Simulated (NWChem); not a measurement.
A series in which one site is exchanged, each optimised at PBE0/def2-SVP with NWChem, gas phase unless a solvent is named. All stand in one matching conformer (torsions within 35°), which need not be the lowest. Low-valent species are run as closed-shell singlets; no triplet was tried in these runs. For some, no frequency run checked for a minimum. def2 effective core potentials on Sn, Pb; no spin-orbit coupling.

A: C[O][Sn][OH] (CH4O2Sn; site = Sn)
B: [O](C)[Pb][OH] (CH₄O₂Pb; site = Pb)
C: C[O][Ge][OH] (CH$_{4}$GeO$_{2}$; site = Ge)

| quantity | A | B | C |
|---|---|---|---|
| dipole (D), PBE0/def2-SVP | ___ | 1.15 | 1.73 |
| orbital gap (eV), PBE0/def2-SVP | ___ | 5.11 | 6.39 |
| static polarisability, PBE/def2-SVPD (bohr³) | ___ | 69.0 | 55.5 |

Some entries are withheld; supply them.


- dipole (D), PBE0/def2-SVP, A: 0.31
- orbital gap (eV), PBE0/def2-SVP, A: 5.65
- static polarisability, PBE/def2-SVPD (bohr³), A: 65.9
